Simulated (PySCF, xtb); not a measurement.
Bonds broken one at a time in the series Al CH3-H. Isolated molecules, 0 K electronic values unless said otherwise. Strings in code marks are SMILES.

Quantity: homolytic bond dissociation enthalpy at 298 K (no spin–orbit term), in eV. Enthalpy corrections at 298 K come from GFN2-xTB frequencies (xtb).

Case: C–Al bond of `[CH3][AlH2]`, giving `[AlH2]` and `[CH3]`. Geometry of `[CH3][AlH2]` (neutral, multiplicity 1, Å):

```xyz
7

C     -0.8950     0.0059    -0.0192
Al     1.0548    -0.0300     0.0054
H     -1.2687     0.7669    -0.7119
H     -1.3405    -0.9534    -0.2917
H     -1.2796     0.2806     0.9701
H      1.8694     1.3234     0.1911
H      1.8597    -1.3933    -0.1439
```

Q: Predict the homolytic bond dissociation enthalpy at 298 K (no spin–orbit term) from PBE0-D4/def2-TZVP (PySCF).

A: 3.43 eV.
